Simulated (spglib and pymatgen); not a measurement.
This cell was written in a non-standard basis with a shifted origin.

```
CELL_PARAMETERS angstrom
      3.20968     0.00000     3.20968
      3.20968     3.20968     0.00000
      0.00000     3.20968     0.00000
ATOMIC_POSITIONS crystal
  In 0.75374 0.26312 0.99010
  Rh 0.25374 0.26312 0.49010
```

**Question.** What is the symmetry of this crystal? Give space group, standard cell and sites.

**Answer.** Cubic, point group m-3m, Pearson symbol cP2, CsCl type structure; the primitive cell holds 2 atoms. Sites, in one of the equivalent choices of origin:

Space group Pm-3m (No. 221); a = b = c = 3.2097 Å, α = β = γ = 90.00°

```
atom  site  symmetry       x       y       z
----  ----  --------  ------  ------  ------
In      1a      m-3m  0.0000  0.0000  0.0000
Rh      1b      m-3m  0.5000  0.5000  0.5000
```

The structure is the DFT-relaxed one (GGA, GGA+U or r2SCAN) of Materials Project entry mp-899. Analysis: spglib and pymatgen, 0.01 Å.
